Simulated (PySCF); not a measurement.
Gas-phase reaction: In₂O + 2 OH ⇌ 2 InH + 3 O

Method: PySCF energies plus ideal-gas RRHO corrections (1 bar). † marks an energy on the PBE0/def2-TZVP geometry and frequencies; other levels use their own. CCSD(T) freezes the core. Open shells (unrestricted): OH (multiplicity 2), O (multiplicity 3); the rest are closed-shell singlets. Spin-orbit splitting is ignored; it lowers the true energy and changes the entropy of OH, O. In: scalar-relativistic def2 core potential, no spin-orbit coupling. InH: computed as isolated molecules; such fragments, hydroxides, amides, oligomers or adducts are transient or little studied in the gas. CCSD(T) isn't extrapolated to the basis-set limit. Warning, large T1 diagnostic: In₂O (CCSD(T)/def2-TZVPP†).

```csv
level,"ΔH°(298 K), kJ"
BLYP/def2-TZVP†,1132
CCSD(T)/def2-TZVPP†,[?]
PBE/def2-SVP,1149
PBE/def2-TZVP†,1170
PBE0/def2-TZVP,[?]
```

Task: Complete the blanks.

Result: 
- CCSD(T)/def2-TZVPP†, ΔH°(298 K), kJ: 1069
- PBE0/def2-TZVP, ΔH°(298 K), kJ: 1085
